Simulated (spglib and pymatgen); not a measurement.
SrIn₃: hexagonal, a = 7.4380 Å, b = 7.4380 Å, c = 4.8823 Å, α = 90.00°, β = 90.00°, γ = 120.00°.

### Question
Give the spacings of the planes (031) and (-2 3 -1) and the angle between them.

### Answer
d(031) = 1.965 Å, d(-2 3 -1) = 2.179 Å, angle between normals 63.9°; both lie in the zone [-3 -1 3].

### Question
Compute d for (-1 3 2) and (-2 2 3) and their interplanar angle.

### Answer
d(-1 3 2) = 1.724 Å, d(-2 2 3) = 1.453 Å, angle between normals 29.3°; both lie in the zone [5 -1 4].

### Question
Compute d for (0 1 -1) and (032) and their interplanar angle.

### Answer
d(0 1 -1) = 3.891 Å, d(032) = 1.612 Å, angle between normals 94.2°; both lie in the zone [100].

Structure: Materials Project mp-1080608, relaxed with DFT. By spglib and pymatgen, symprec 0.01 Å.
